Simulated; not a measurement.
Mean-square displacements in Si, cell Si64, held well above this temperature first [in the run: mean temperature 2360 K (target 2360 K); density 2.36 g/cm³; one k-point, which a denser mesh shifts by 0.1 GPa in pressure and 0.09 eV/Å in forces], at 2360 K. These are PBE (plane waves, PAW) values and carry that method's errors.

```
t (ps)  MSD Si (Å²)
------  -----------
0.025         0.124
0.037         0.249
0.057         0.492
0.086         0.882
0.129          1.59
0.194          2.83
0.291          4.93
0.436          8.36
0.654          13.9
0.981          22.4
1.472          35.7
2.208          55.1
3.312          81.2
```

Which species diffuse, and with what coefficients (D = slope/6 at long times)?

All species diffuse (liquid). D(Si) = 40 × 10⁻⁵ cm²/s (± 17 % between four groups of atoms) (1 Å²/ps = 10⁻⁴ cm²/s; fit over 20 to 60 % of the run; no finite-size correction, which would raise a liquid's D by some tens of per cent).
